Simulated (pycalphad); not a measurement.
Computed with pycalphad from the COST 507 light-alloy database (1999), at 1 atm. These are 1990s assessments: newer ones move some temperatures and phases. Amounts are mole fractions of atoms.

Q: Compare equilibrium and Scheil-Gulliver solidification of Al-1.92Zn-15.74Sn (at.%).

A: Both start at the liquidus, 597 °C. In full equilibrium the last liquid goes at 214 °C (range 383 K), and at 187 °C the alloy holds FCC_A1 + BCT_A5. With no diffusion in the solid (Scheil-Gulliver, steps of 2 K) the liquid lasts to an invariant point at 197 °C (range 400 K), where the last 0.09 of it freezes; the solid then holds FCC_A1 0.83, BCT_A5 0.16, HCP_ZN 0.01.

| last step ahead of the change, T (°C) | liquid left there | liquid composition there (at.%) | solids forming below it |
|---|---|---|---|
| 597 | 1.00 | 1.9 Zn, 15.7 Sn | FCC_A1 |
| 213 | 0.17 | 7.0 Zn, 91.5 Sn | BCT_A5 + FCC_A1 |
| 197 | 0.09 | 13.4 Zn, 85.4 Sn | BCT_A5 + FCC_A1 + HCP_ZN |
Solids once formed stay as they are in this model, so peritectic reactions do not proceed; the changes are located to one step.

FCC_A1 is fcc; HCP_ZN is hcp (Zn); BCT_A5 is bct (Sn).
